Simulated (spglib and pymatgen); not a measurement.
## Sr(NiAs)$_{2}$: one structure

An unreduced description of a crystal follows.

```yaml
crystal:
  lattice:
    - [2.19988, -3.18098, 4.85172]
    - [0.18199, 5.75132, 0.26857]
    - [-7.10723, 3.51289, -8.63393]
  atoms:
    - { symbol: As, position: [0.37826, 0.60766, 0.11851] }
    - { symbol: As, position: [0.79718, 0.31712, 0.11851] }
    - { symbol: Ni, position: [0.58772, 0.71239, 0.61851] }
    - { symbol: Ni, position: [0.58772, 0.21239, 0.61851] }
    - { symbol: Sr, position: [0.08772, 0.96239, 0.11851] }
```

Question: Determine the space group and list the independent atoms.

Answer: Tetragonal, point group 4/mmm, Pearson symbol tI10; the primitive cell holds 5 atoms. Sites, in one of the equivalent choices of origin:

Space group I4/mmm (No. 139); a = b = 4.073 Å, c = 10.991 Å, α = β = γ = 90.00°

```
atom  site  symmetry       x       y       z
----  ----  --------  ------  ------  ------
Sr      2a     4/mmm  0.0000  0.0000  0.0000
Ni      4d      -4m2  0.0000  0.5000  0.2500
As      4e       4mm  0.0000  0.0000  0.3547
```

Structure: Materials Project mp-4316, relaxed with DFT. By spglib and pymatgen, symprec 0.01 Å.
